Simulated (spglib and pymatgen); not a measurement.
Total pair distribution g(r) of the ideal crystal, all pairs weighted alike, broadened by a Gaussian of σ = 0.08 Å:

```tsv
r (Å)	g(r)
2.5	0.00
2.6	0.04
2.7	0.57
2.8	1.72
2.9	1.95
3.0	2.27
3.1	3.26
3.2	2.86
3.3	2.07
3.4	2.48
3.5	2.28
3.6	0.67
3.7	0.05
3.8	0.02
3.9	0.23
4.0	0.83
4.1	1.15
4.2	1.13
4.3	0.42
4.4	0.38
4.5	0.57
4.6	0.26
4.7	0.17
4.8	0.81
4.9	1.44
5.0	1.06
5.1	1.45
5.2	1.57
5.3	1.07
5.4	0.61
5.5	0.68
5.6	0.75
5.7	1.22
5.8	1.60
5.9	1.16
6.0	0.88
```

**Question.** Which structure gives this pair distribution?
(A) LaSiPt, I4₁md (No. 109), a = b = 4.2697 Å, c = 14.6113 Å, α = β = γ = 90.00°
(B) LaAl2Pt3, P6/mmm (No. 191), a = b = 5.6370 Å, c = 3.9527 Å, α = β = 90.00°, γ = 120.00°
(C) LaInPt, P-62m (No. 189), a = b = 7.7209 Å, c = 4.1845 Å, α = β = 90.00°, γ = 120.00°
(D) NdInPt4, F-43m (No. 216), a = b = c = 7.6607 Å, α = β = γ = 90.00°

**Answer.** C, LaInPt, P-62m (No. 189), a = b = 7.7209 Å, c = 4.1845 Å, α = β = 90.00°, γ = 120.00°

Other candidates: NdInPt4, DFT-relaxed, Materials Project mp-1071890; LaAl2Pt3, DFT-relaxed, Materials Project mp-1222903; LaSiPt, DFT-relaxed, Materials Project mp-1206485.

The structure is the DFT-relaxed one (GGA, GGA+U or r2SCAN) of Materials Project entry mp-20451. By spglib and pymatgen, symprec 0.01 Å.
